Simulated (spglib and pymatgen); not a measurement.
Fe$_{3}$Pt is modelled in the cubic space group Pm-3m (No. 221), the Cu3Au type structure, Pearson symbol cP4. Conventional cell: a = b = c = 3.751 Å, α = β = γ = 90.00°. Fe on 3c sees 4 Pt at 2.652 Å and 8 Fe at 2.652 Å (cuboctahedral). Pt on 1a is coordinated by 12 Fe at 2.652 Å (cuboctahedral). (Neighbours: up to the widest gap in distance over summed covalent radii, below 1.35, at either atom.)

**Question.** List the strongest reflections for Cu Kα1 radiation (λ = 1.54056 Å).

**Answer.** Simulated powder pattern, Cu Kα1, λ = 1.54056 Å (kinematic, ideal powder, no thermal factors, no anomalous dispersion; the 30 strongest lines at most, above 1 %, up to 2θ = 90°):

```
2θ (°)  I/Imax (%)          hkl
------  ----------  -----------
23.70           42        (100)
33.77           36        (110)
41.67          100        (111)
48.50           48        (200)
54.67           20        (210)
60.40           15        (211)
71.02           29        (220)
76.06           10  (221)+(300)
80.99          6.9        (310)
85.86           36        (311)
```

Structure: Materials Project mp-1649, relaxed with DFT. Analysis: spglib and pymatgen, 0.01 Å.
